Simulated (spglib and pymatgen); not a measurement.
Space group P4/nmm, origin choice 1 (No. 129); a = 4.2359 Å, b = 4.2359 Å, c = 9.4597 Å, α = 90.00°, β = 90.00°, γ = 90.00°

```json
[
 {"atom": "Pb", "site": "2c", "symmetry": "4mm", "x": "0.5000", "y": "0.0000", "z": "0.1573"},
 {"atom": "I", "site": "2c", "symmetry": "4mm", "x": "0.0000", "y": "0.5000", "z": "0.3282"},
 {"atom": "F", "site": "2a", "symmetry": "-4m2", "x": "0.0000", "y": "0.0000", "z": "0.0000"}
]
```

All I atoms are moved by 0.15 Å along [110], the rest is kept.

Question: What space group results, and how do the sites split?

Answer: Orthorhombic, point group mm2 (order 4, from 16), Pearson symbol oS12. Sites in one of the equivalent settings:

Space group Aem2 (No. 39); a = 9.4597 Å, b = 5.9904 Å, c = 5.9904 Å, α = 90.00°, β = 90.00°, γ = 90.00°

```csv
atom,site,symmetry,x,y,z
Pb,4c,.m.,0.1573,0.2500,0.2500
I,4c,.m.,0.6718,0.2500,0.2750
F,4a,..2,0.0000,0.0000,0.0000
```

Structure: Materials Project mp-22969, relaxed with DFT. By spglib and pymatgen, symprec 0.01 Å.
